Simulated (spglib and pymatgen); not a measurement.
**Sr3(AlGe)2 in Immm**

Space group Immm (No. 71); a = 4.2317 Å, b = 4.8656 Å, c = 19.2525 Å, α = β = γ = 90.00°

```
atom  site  symmetry       x       y       z
----  ----  --------  ------  ------  ------
Sr      4j       mm2  0.5000  0.0000  0.1846
Sr      2a       mmm  0.0000  0.0000  0.0000
Al      4i       mm2  0.0000  0.0000  0.4334
Ge      4j       mm2  0.0000  0.5000  0.1405
```

In the conventional cell, repeated periodically, the Sr atom at (0.0000, 0.0000, 0.0000) of the first cell is removed; no atom relaxes.

Task: Which space group has the crystal after this change?

Result: Orthorhombic, point group mmm (order 8, from 8), Pearson symbol oP13. Geometry alone; nothing is said of energy. Sites in one of the equivalent settings:

Space group Pmmm (No. 47); a = 4.232 Å, b = 4.866 Å, c = 19.253 Å, α = 90.00°, β = 90.00°, γ = 90.00°

| atom | site | symmetry | x | y | z |
|---|---|---|---|---|---|
| Sr | 2s | mm2 | 0.5000 | 0.0000 | 0.1846 |
| Sr | 2r | mm2 | 0.0000 | 0.5000 | 0.3153 |
| Al | 2t | mm2 | 0.5000 | 0.5000 | 0.0666 |
| Al | 2q | mm2 | 0.0000 | 0.0000 | 0.4334 |
| Ge | 2r | mm2 | 0.0000 | 0.5000 | 0.1405 |
| Ge | 2s | mm2 | 0.5000 | 0.0000 | 0.3595 |
| Sr | 1h | mmm | 0.5000 | 0.5000 | 0.5000 |

The structure is the DFT-relaxed one (GGA, GGA+U or r2SCAN) of Materials Project entry mp-10671. Analysis: spglib and pymatgen, 0.01 Å.
